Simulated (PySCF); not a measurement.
disilene anion (H₄Si₂), SMILES [SiH2]=[SiH2] (connectivity only; charge and spin as stated), charge -1, multiplicity 2. Atoms are numbered in the order given.

```xyz
6

Si    -1.1595     0.1462     0.0000
Si     1.1595    -0.1462     0.0000
H     -1.6722    -0.7097    -1.1648
H     -1.6722    -0.7097     1.1648
H      1.6722     0.7097     1.1648
H      1.6722     0.7097    -1.1648
```
Charge -1, spin multiplicity 2.

Geometry optimised at PBE-D3(BJ)/def2-TZVPD. The multiplicity is an assumed one; other spin states were not compared.

Two levels are set side by side: PBE/pcH-1 (PySCF) and PBE0/pcH-1 (PySCF). Contact hyperfine couplings, same geometry. Differences are taken from unrounded values.

```
quantity                           PBE
------------------------------  ------
A(iso) of 29Si, atom Si1 (MHz)  -119.9
A(iso) of 29Si, atom Si2 (MHz)  -119.9
A(iso) of 1H, atom H3 (MHz)       20.4
A(iso) of 1H, atom H4 (MHz)       20.4
A(iso) of 1H, atom H5 (MHz)       20.4
A(iso) of 1H, atom H6 (MHz)       20.4
```

These are the PBE values. What does PBE0 give? (An estimate is asked for; the answer gives what the named calculation found.)


```csv
quantity,PBE0,PBE minus PBE0
"A(iso) of 29Si, atom Si1 (MHz)",-107.9,-12.0
"A(iso) of 29Si, atom Si2 (MHz)",-107.9,-12.0
"A(iso) of 1H, atom H3 (MHz)",19.4,1.0
"A(iso) of 1H, atom H4 (MHz)",19.4,1.0
"A(iso) of 1H, atom H5 (MHz)",19.4,1.0
"A(iso) of 1H, atom H6 (MHz)",19.4,1.0
```

Rough cost on one machine, each run with all the roots and properties that it gave: PBE0 against PBE within a factor of 2.
